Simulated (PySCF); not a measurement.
Gas-phase reaction: 4 Al(CH3)3 → 2 Al2H6 + 3 C4H8 (cis-2-butene)

Computed with PySCF and rigid-rotor harmonic-oscillator thermochemistry at 1 bar. † marks an energy on the PBE0/def2-TZVP geometry and frequencies; other levels use their own. 6-31G* has spherical d functions here. All species are closed-shell singlets. B3LYP is the form with VWN-RPA correlation. Al2H6: computed as isolated molecules; such fragments, hydroxides, amides, oligomers or adducts are transient or little studied in the gas.

```tsv
level	ΔH°(298 K), kJ
B3LYP/6-31G*	(withheld)
B3LYP/def2-TZVP†	(withheld)
HF/def2-TZVP†	359
PBE/def2-TZVP†	444
PBE0/def2-TZVP	457
ωB97M-V/def2-TZVP†	(withheld)
ωB97X-V/def2-TZVP†	443
```

### Question
What belongs in the gaps?

### Answer

- B3LYP/6-31G*, ΔH°(298 K), kJ: 382
- B3LYP/def2-TZVP†, ΔH°(298 K), kJ: 427
- ωB97M-V/def2-TZVP†, ΔH°(298 K), kJ: 468
